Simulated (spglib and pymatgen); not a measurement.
**CeB2Ru in Pnma**

Space group Pnma (No. 62); a = 5.930 Å, b = 5.382 Å, c = 6.484 Å, α = 90.00°, β = 90.00°, γ = 90.00°

```csv
atom,site,symmetry,x,y,z
Ce,4c,.m.,0.0000,0.2500,0.3442
B,8d,1,0.1230,0.5893,0.0376
Ru,4c,.m.,0.1907,0.2500,0.8152
```

List all atoms of the conventional cell.

16 atoms, in fractional coordinates:

```tsv
atom	x	y	z
Ce	0.0000	0.2500	0.3442
Ce	0.0000	0.7500	0.6558
Ce	0.5000	0.2500	0.1558
Ce	0.5000	0.7500	0.8442
B	0.1230	0.5893	0.0376
B	0.1230	0.9107	0.0376
B	0.3770	0.0893	0.5376
B	0.3770	0.4107	0.5376
B	0.6230	0.5893	0.4624
B	0.6230	0.9107	0.4624
B	0.8770	0.0893	0.9624
B	0.8770	0.4107	0.9624
Ru	0.1907	0.2500	0.8152
Ru	0.3093	0.7500	0.3152
Ru	0.6907	0.2500	0.6848
Ru	0.8093	0.7500	0.1848
```

Coordinates from mp-1188136 of the Materials Project (computed, not measured). (spglib and pymatgen; tolerance 0.01 Å.)
